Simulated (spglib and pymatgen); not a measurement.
Simulated powder pattern, Cu Kα, λ = 1.54184 Å (kinematic, ideal powder, no thermal factors, no anomalous dispersion; the 14 strongest lines at most, above 1 %, up to 2θ = 90°):

| 2θ (°) | I/Imax (%) |
|---|---|
| 29.21 | 100 |
| 30.17 | 83 |
| 30.94 | 54 |
| 31.23 | 22 |
| 32.58 | 15 |
| 36.52 | 17 |
| 40.36 | 13 |
| 44.53 | 33 |
| 45.82 | 15 |
| 47.89 | 14 |
| 53.96 | 18 |
| 54.55 | 16 |
| 58.11 | 17 |
| 60.06 | 12 |

Problem. Which structure gives this pattern?
A) BaGd2ZnO5, Pnma (No. 62), a = 12.5858 Å, b = 5.8199 Å, c = 7.2350 Å, α = β = γ = 90.00°
B) BaHo2ZnO5, Pnma (No. 62), a = 12.4001 Å, b = 5.7419 Å, c = 7.1228 Å, α = β = γ = 90.00°
C) BaSm2ZnO5, Pnma (No. 62), a = 12.6792 Å, b = 5.8596 Å, c = 7.2904 Å, α = β = γ = 90.00°
D) BaTb2ZnO5, Pnma (No. 62), a = 12.4944 Å, b = 5.7811 Å, c = 7.1789 Å, α = β = γ = 90.00°

Solution. D, BaTb2ZnO5, Pnma (No. 62), a = 12.4944 Å, b = 5.7811 Å, c = 7.1789 Å, α = β = γ = 90.00°

Other candidates: BaHo2ZnO5, DFT-relaxed, Materials Project mp-6501; BaGd2ZnO5, DFT-relaxed, Materials Project mp-15904; BaSm2ZnO5, DFT-relaxed, Materials Project mp-6452.

Coordinates from mp-18084 of the Materials Project (computed, not measured). By spglib and pymatgen, symprec 0.01 Å.
